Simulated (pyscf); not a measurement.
Thermochemistry of product channels of `[CH3][CH2][F]` + `[F]` [doublet] on the doublet surface, in kJ/mol, from CCSD(T)/def2-TZVPP + ΔMP2(QZVPP) energies (ideal gas, 1 atm, RRHO with modes under 100 cm⁻¹ raised to 100, one conformer, R ln 2 for rigid chiral ones). PySCF, gas phase, ωB97X-D3(BJ)/def2-SVP geometries. Correlated levels are frozen-core, on RHF or UHF. ΔMP2 is the change of the MP2 total energy from the triple- to the quadruple-zeta basis.

```tsv
products	ΔE	ΔH(298 K)	ΔG(298 K)	ΔG(900 K)
`[CH3][CH][F]` [doublet] + `[FH]`	…	-152.7	-163.7	-188.4
`[CH2][CH2][F]` [doublet] + `[FH]`	-125.1	-137.6	-149.3	…
```

Question: What belongs in the gaps?

Answer: 
- `[CH3][CH][F]` [doublet] + `[FH]`, ΔE: -142.2
- `[CH2][CH2][F]` [doublet] + `[FH]`, ΔG(900 K): -176.2

These are energies of the channels, which say nothing of barriers. The CCSD(T) − MP2 part came from the unnamed code, without density fitting, on the same reference. Left out: orbital degeneracy and the spin-orbit lowering of F.
